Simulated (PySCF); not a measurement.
Gas-phase reaction: Sn(CH3)4 + SnH4 = 2 C2H6 + 2 SnH2

Energies from PySCF, thermal terms from the rigid-rotor harmonic-oscillator model, ideal gas at 1 bar. † marks an energy on the PBE0/def2-TZVP geometry and frequencies; other levels use their own. MP2 and CCSD(T) freeze the core. All species are closed-shell singlets. B3LYP is the form with VWN-RPA correlation. Sn: scalar-relativistic def2 core potential, no spin-orbit coupling. SnH2: computed as isolated molecules; such fragments, hydroxides, amides, oligomers or adducts are transient or little studied in the gas. MP2 isn't extrapolated to the basis-set limit. CCSD(T) isn't extrapolated to the basis-set limit.

```tsv
level	ΔH°(298 K), kJ
B3LYP/def2-TZVP†	___
CCSD(T)/def2-SVP†	120
M06-2X/def2-TZVP†	172
MP2/def2-TZVPP†	___
PBE/def2-TZVP†	140
PBE0/def2-SVP†	131
PBE0/def2-TZVP	156
LDA/def2-TZVP†	___
ωB97X-V/def2-TZVP†	___
```

Problem. Some entries are withheld; supply them.

Solution. 
- B3LYP/def2-TZVP†, ΔH°(298 K), kJ: 102
- MP2/def2-TZVPP†, ΔH°(298 K), kJ: 208
- LDA/def2-TZVP†, ΔH°(298 K), kJ: 212
- ωB97X-V/def2-TZVP†, ΔH°(298 K), kJ: 182
